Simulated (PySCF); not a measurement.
Gas-phase reaction: BH₂F + F₂ ⇌ BF₃ + 2 H

Method: PySCF energies plus ideal-gas RRHO corrections (1 bar). † marks an energy on the PBE0/def2-TZVP geometry and frequencies; other levels use their own. Open shells (unrestricted): H (multiplicity 2); the rest are closed-shell singlets. BH₂F: computed as isolated molecules; such fragments, hydroxides, amides, oligomers or adducts are transient or little studied in the gas. The harmonic model lacks anharmonicity and excited electronic states, which grow with temperature; levels with a mode under 35 cm⁻¹ are left out.

ΔH° and ΔS° at 298 K: BLYP/def2-TZVP† -346 kJ, 60 J/K; HF/def2-TZVP† -542 kJ, 60 J/K; PBE/def2-SVP -391 kJ, 59 J/K; PBE/def2-TZVP† -370 kJ, 60 J/K; r2SCAN/def2-TZVP† -398 kJ, 60 J/K.

Q: With the heat capacities included, give log10 K (1 bar) at 600, 800, 1200, 1400, 1800 K from BLYP/def2-TZVP†, HF/def2-TZVP†, PBE/def2-SVP, PBE/def2-TZVP†, r2SCAN/def2-TZVP†.

A: 
```tsv
T (K)	BLYP/def2-TZVP†	HF/def2-TZVP†	PBE/def2-SVP	PBE/def2-TZVP†	r2SCAN/def2-TZVP†
600	33.5	50.5	37.4	35.6	38.0
800	26.1	38.9	29.1	27.7	29.5
1200	18.9	27.4	20.9	20.0	21.2
1400	16.9	24.2	18.6	17.8	18.8
1800	14.2	19.9	15.5	14.9	15.7
```
